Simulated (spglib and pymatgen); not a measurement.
This cell was written in a non-standard basis with a shifted origin.

```yaml
crystal:
  lattice:
    - [0.00000, -4.15419, -14.05074]
    - [-16.24112, -4.15419, -14.05074]
    - [16.24112, 4.15419, 0.00000]
  atoms:
    - { symbol: I, position: [0.97858, 0.78435, 0.08588] }
    - { symbol: I, position: [0.47858, 0.57335, 0.37488] }
    - { symbol: I, position: [0.07410, 0.44419, 0.34124] }
    - { symbol: I, position: [0.86672, 0.39621, 0.08588] }
    - { symbol: I, position: [0.77120, 0.24709, 0.34124] }
    - { symbol: I, position: [0.27120, 0.52537, 0.11952] }
    - { symbol: I, position: [0.36672, 0.18521, 0.37488] }
    - { symbol: I, position: [0.57410, 0.72247, 0.11952] }
    - { symbol: Te, position: [0.14941, 0.07105, 0.04341] }
    - { symbol: Te, position: [0.84461, 0.54685, 0.71441] }
    - { symbol: Te, position: [0.00069, 0.89077, 0.71441] }
    - { symbol: Te, position: [0.01581, 0.05067, 0.38943] }
    - { symbol: Te, position: [0.64941, 0.94499, 0.41735] }
    - { symbol: Te, position: [0.69589, 0.02457, 0.04341] }
    - { symbol: Te, position: [0.23557, 0.61962, 0.67814] }
    - { symbol: Te, position: [0.82949, 0.73699, 0.38943] }
    - { symbol: Te, position: [0.34461, 0.07879, 0.74635] }
    - { symbol: Te, position: [0.32949, 0.91889, 0.07133] }
    - { symbol: Te, position: [0.19589, 0.89851, 0.41735] }
    - { symbol: Te, position: [0.10973, 0.34994, 0.78262] }
    - { symbol: Te, position: [0.50069, 0.42271, 0.74635] }
    - { symbol: Te, position: [0.60973, 0.74546, 0.67814] }
    - { symbol: Te, position: [0.51581, 0.23257, 0.07133] }
    - { symbol: Te, position: [0.73557, 0.22410, 0.78262] }
```

### Question
Find the space group, the conventional cell and the occupied Wyckoff positions.

### Answer
Orthorhombic, point group mmm, Pearson symbol oP24; the primitive cell holds 24 atoms. Sites, in one of the equivalent choices of origin:

Space group Pnma (No. 62); a = 16.2411 Å, b = 4.1542 Å, c = 14.0507 Å, α = β = γ = 90.00°

| atom | site | symmetry | x | y | z |
|---|---|---|---|---|---|
| Te | 4c | .m. | 0.4220 | 0.2500 | 0.2660 |
| Te | 4c | .m. | 0.0932 | 0.2500 | 0.9091 |
| Te | 4c | .m. | 0.2268 | 0.7500 | 0.4370 |
| Te | 4c | .m. | 0.1871 | 0.2500 | 0.3022 |
| I | 4c | .m. | 0.0559 | 0.2500 | 0.6055 |
| I | 4c | .m. | 0.1515 | 0.7500 | 0.1391 |

The structure is the DFT-relaxed one (GGA, GGA+U or r2SCAN) of Materials Project entry mp-27655. (spglib and pymatgen; tolerance 0.01 Å.)
